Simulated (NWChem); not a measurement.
Isomers of C₃H₆OSi, each optimised at PBE0/def2-SVP with NWChem, gas phase unless a solvent is named. Flexible species stand in one conformer each, which need not be the lowest.  Relative energies count from the lowest isomer at each level and are electronic, without zero-point energy, on those geometries.

A: O(CC#C)[SiH3]
B: [SiH3][C@@H]1C=CO1
C: C1=C[SiH2]OC1
D: C=C1C[SiH2]O1

| quantity | A | B | C | D |
|---|---|---|---|---|
| relative energy, PBE0/def2-SVP (kcal/mol) | 48.4 | 56.6 | 0.0 | 12.1 |
| relative energy, Hartree-Fock/def2-TZVP (kcal/mol) | 38.9 | 69.3 | 0.0 | 16.4 |
| relative energy, PW6B95/def2-TZVP (kcal/mol) | 44.1 | 61.1 | 0.0 | 12.0 |
| dipole (D), PBE0/def2-SVP | 1.15 | 1.16 | 1.78 | 2.23 |
| SMD solvation free energy in water, PBE0/def2-SVP (kcal/mol) | -1.4 | -0.6 | -1.1 | -1.3 |
